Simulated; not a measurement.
**CoSn: one structure**

An unreduced description of a crystal follows.

```
CELL_PARAMETERS angstrom
      3.16102     3.16102     0.00000
      0.00000     0.00000    -3.16102
     -3.16102     3.16102     0.00000
ATOMIC_POSITIONS crystal
  Co 0.50118 0.66950 0.47671
  Co 0.00118 0.66950 0.97671
  Sn 0.00118 0.16950 0.47671
  Sn 0.50118 0.16950 0.97671
```

Question: Reduce this cell to its standard setting and name the space group.

Answer: Cubic, point group m-3m, Pearson symbol cP2, CsCl type structure; the primitive cell holds 2 atoms. Sites, in one of the equivalent choices of origin:

Space group Pm-3m (No. 221); a = b = c = 3.1610 Å, α = β = γ = 90.00°

```tsv
atom	site	symmetry	x	y	z
Sn	1a	m-3m	0.0000	0.0000	0.0000
Co	1b	m-3m	0.5000	0.5000	0.5000
```

The structure was relaxed: PBE, magnetic, in a state not proven the lowest, no dispersion term. This is a model phase: the elements were set into a structure type, and it need not exist. By spglib and pymatgen, symprec 0.01 Å.
